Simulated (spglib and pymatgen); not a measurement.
```
CELL_PARAMETERS angstrom
      3.52807     0.00000     0.00000
     -1.76403     3.05540     0.00000
      0.00000     0.00000     5.77303
ATOMIC_POSITIONS crystal
  Cr 0.00000 0.00000 0.00000
  Se 0.66667 0.33333 0.75285
  Se 0.33333 0.66667 0.24715
```

**Question.** Compute the reciprocal basis b1, b2, b3 (a_i·b_j = 2π δ_ij).

**Answer.** rows in 1/Å:
```
1.7809  1.0282  0.0000
0.0000  2.0564  0.0000
0.0000  0.0000  1.0884
```

Zone volume 3.986 Å⁻³.

**Question.** How many irreducible k-points remain of a Γ-centred 18×18×8 mesh, with time reversal?

**Answer.** 266 of 2592.

Coordinates from mp-1009581 of the Materials Project (computed, not measured). (spglib and pymatgen; tolerance 0.01 Å.)
